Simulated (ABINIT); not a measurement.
ABINIT 10.0.3, DFT, PBE, plane waves, JTH v2.0 PBE PAW: TePb (from the phase in space group 221, mp-20943), 2 atoms. Basis and mesh were picked for this test and aren't claimed converged.

```
Property                                                           Result
----------------------------------------  -------------------------------
cell                                      4.00, 4.00, 4.00 Å; 90, 90, 90°
task                                                                  scf
ecut                                                                15 Ha
pawecutdg                                                           30 Ha
nband                                                                  16
k mesh (ngkpt)                                                      4×4×4
shiftk                                                              0×0×0
nstep                                                                 100
tolvrs                                                              1e-09
occopt                                                                  7
tsmear                                                           0.002 Ha
prtwf                                                                   0
prtden                                                                  0
paral_kgb                                                               1
ranks over k-points and spins (np_spkpt)                                2
ranks over bands (npband)                                               1
ranks over FFT planes (npfft)                                           1
bands a rank in one block (bandpp)                                     16
wfoptalg                                                              114
nline                                                         4 (default)
kptopt                                                        1 (default)
k-points after symmetry                                                10
bands                                                                  16
symmetry operations                                                    48
```

Settings of this run: diemac = 12, iscf = 12, dielng = 1.07748, iprcel = 0; 2 ranks.

```tsv
iteration	deltaE (Ha)	residm	nres2
1	-6.954E+01	8.575E-04	6.014E-01
2	9.392E-03	1.828E-05	5.036E-02
3	1.309E-04	1.499E-05	8.758E-03
4	3.170E-06	6.559E-06	1.995E-03
5	-5.323E-06	3.215E-06	6.575E-04
6	-1.610E-06	8.643E-07	6.304E-04
7	-3.205E-06	3.654E-07	8.041E-04
8	-2.366E-06	1.405E-07	1.319E-03
9	-6.341E-06	8.948E-08	1.930E-03
10	-4.943E-06	1.801E-08	3.160E-03
11	-1.571E-05	1.011E-08	4.439E-03
12	-7.067E-06	3.393E-09	7.098E-03
13	-3.674E-05	2.508E-09	9.183E-03
14	1.988E-07	3.110E-09	1.370E-02
…	…	…	…
51	-1.476E-04	9.574E-09	2.797E-02
52	1.476E-04	9.273E-09	2.797E-02
53	-1.476E-04	9.574E-09	2.797E-02
54	1.476E-04	9.273E-09	2.797E-02
55	-1.476E-04	9.574E-09	2.797E-02
56	1.476E-04	9.273E-09	2.797E-02
57	-1.476E-04	9.574E-09	2.797E-02
58	1.476E-04	9.273E-09	2.797E-02
…	…	…	…
93	-1.476E-04	9.574E-09	2.797E-02
94	1.476E-04	9.273E-09	2.797E-02
95	-1.476E-04	9.574E-09	2.797E-02
96	1.476E-04	9.273E-09	2.797E-02
97	-1.476E-04	9.574E-09	2.797E-02
98	1.476E-04	9.273E-09	2.797E-02
99	-1.476E-04	9.574E-09	2.797E-02
100	1.476E-04	9.273E-09	2.797E-02
```

It was not converged within nstep = 100 iterations.

**Question.** Which change of settings makes this cycle converge?

**Answer.** One answer among several that fit: iscf = 14 (11 SCF iterations) or iscf = 13 (12 SCF iterations), all else kept. Counts are of single runs.
